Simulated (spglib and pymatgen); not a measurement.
Simulated powder pattern, Co Kα, λ = 1.79026 Å (kinematic, ideal powder, no thermal factors, no anomalous dispersion; the 14 strongest lines at most, above 1 %, up to 2θ = 90°):

| 2θ (°) | I/Imax (%) |
|---|---|
| 8.71 | 27 |
| 26.33 | 13 |
| 26.40 | 14 |
| 37.63 | 91 |
| 38.06 | 100 |
| 38.11 | 95 |
| 46.92 | 30 |
| 54.19 | 18 |
| 54.36 | 28 |
| 55.63 | 26 |
| 68.17 | 34 |
| 68.28 | 37 |
| 69.12 | 33 |
| 81.53 | 17 |

Task: Pick the candidate that matches the pattern.
A) Ba2Ho(CuO2)3, P4/mmm (No. 123), a = b = 3.8810 Å, c = 12.1272 Å, α = β = γ = 90.00°
B) Ba2ScCuO4, P4/mmm (No. 123), a = b = 4.1770 Å, c = 8.0789 Å, α = β = γ = 90.00°
C) Ba2HoCu3O7, Pmmm (No. 47), a = 3.8367 Å, b = 3.9193 Å, c = 11.7912 Å, α = β = γ = 90.00°
D) Ba2HoTaO6, I4/m (No. 87), a = b = 6.0142 Å, c = 8.5312 Å, α = β = γ = 90.00°

Result: C, Ba2HoCu3O7, Pmmm (No. 47), a = 3.8367 Å, b = 3.9193 Å, c = 11.7912 Å, α = β = γ = 90.00°

Other candidates: Ba2ScCuO4, DFT-relaxed, Materials Project mp-1228350; Ba2HoTaO6, DFT-relaxed, Materials Project mp-13000; Ba2Ho(CuO2)3, DFT-relaxed, Materials Project mp-616166.

Structure: Materials Project mp-6616, relaxed with DFT. (spglib and pymatgen; tolerance 0.01 Å.)
